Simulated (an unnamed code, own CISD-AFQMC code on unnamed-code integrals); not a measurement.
H2FNSi, SMILES `N[Si]F` (excited triplet) (charge 0, multiplicity 3). This triplet is an excited state, 2.76 eV above the relaxed singlet at the level frozen-core CCSD(T)/cc-pVTZ // PBE0-D3(BJ)/def2-TZVP (unnamed code).

Cartesian coordinates (Å):
```xyz
5

N     -0.6551     0.0293    -0.0537
Si     0.9124    -0.1617     0.5918
F      2.1717     0.0369    -0.3953
H     -1.1937     0.8633     0.1192
H     -1.2353    -0.7678    -0.2620
```
Charge 0, spin multiplicity 3.

Frozen-core correlation energies in cc-pVDZ at a geometry from PBE0-D3(BJ)/def2-TZVP, on an HF energy of -443.97232 Ha (<S^2> = 2.01). Wave-function levels are from the unnamed code, the walk from an own CISD-AFQMC code on the unnamed code integrals (time step 0.005/Ha, trial state from CCSD amplitudes, largest double 0.03).

```json
[
 {"level": "MP2", "correlation energy (mHa)": "-417.7"},
 {"level": "CCSD", "correlation energy (mHa)": "-436.7"},
 {"level": "CCSD(T)", "correlation energy (mHa)": "-446.3"},
 {"level": "CCSDT(Q)", "correlation energy (mHa)": "-448.2"}
]
```

**Question.** What correlation energy does phaseless AFQMC give, and where does it lie among these levels?

**Answer.** -448.3 ± 0.4 mHa (one standard error). AFQMC minus each level: MP2 -30.6 mHa, CCSD -11.6 mHa, CCSD(T) -2.1 mHa, CCSDT(Q) -0.2 mHa.
